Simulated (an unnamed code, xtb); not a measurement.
PBE against PBE0 for [C4H9Si]+, multiplicity 1. Each level is taken at its own relaxed geometries (xtb for GFN2-xTB; the unnamed code for the rest; where no basis is named, def2-TZVP; DFT functionals carry a dispersion term only where D3 is named).

The structure compared is the lowest at PBE0 among those that both levels reach and that pass the checks made (modes over 15 cm⁻¹, clear bonding, no singlet with degenerate open orbitals and, where defined, T1 under 0.022 for singlets or 0.03 for open shells and <S²> within 0.1 of the pure value). Its geometry at PBE0:

```xyz
14

C      2.3311    -0.6284    -0.1634
C      1.4952     0.4212    -0.1470
Si    -0.2852     0.2001     0.0266
C     -1.3714     1.6660     0.0094
C     -1.0234    -1.4619     0.1961
H      1.9855    -1.6539    -0.0765
H      3.4046    -0.4980    -0.2646
H      1.8993     1.4267    -0.2366
H     -1.6392     1.8818    -1.0345
H     -2.3013     1.4923     0.5546
H     -0.8649     2.5499     0.4032
H     -1.4613    -1.5512     1.1981
H     -0.3180    -2.2789     0.0486
H     -1.8510    -1.5658    -0.5139
```
Charge +1, spin multiplicity 1.

| quantity | GFN2-xTB | PBE | PBE0 | PBE − PBE0 |
|---|---|---|---|---|
| mean C–C bond (Å) | 1.334 | 1.352 | 1.342 | +0.010 |
| mean C–H bond (Å) | 1.087 | 1.099 | 1.092 | +0.007 |
| mean C–Si bond (Å) | 1.875 | 1.830 | 1.818 | +0.012 |
| highest mode (cm⁻¹) | 3119 | 3155 | 3242 | -88 |
| harmonic zero-point energy (kcal/mol) | 71.12 | 70.57 | 72.69 | -2.11 |

The ab initio and DFT runs are restricted. Only some starts were tried; other isomers or loose complexes may lie lower. Modes are matched by rank, not by symmetry. 

PBE0 is itself an approximate functional, so these are differences between two approximations. Differences are taken before rounding.
Bonds are judged by distance (1.2 times the sum of covalent radii, 1.32 for bridging hydrogen, 1.5 where pieces are held stiffly; atoms across a flat four-ring of two O, N, S or halogen bridges, and doubly bridged s-block atoms, are not joined).
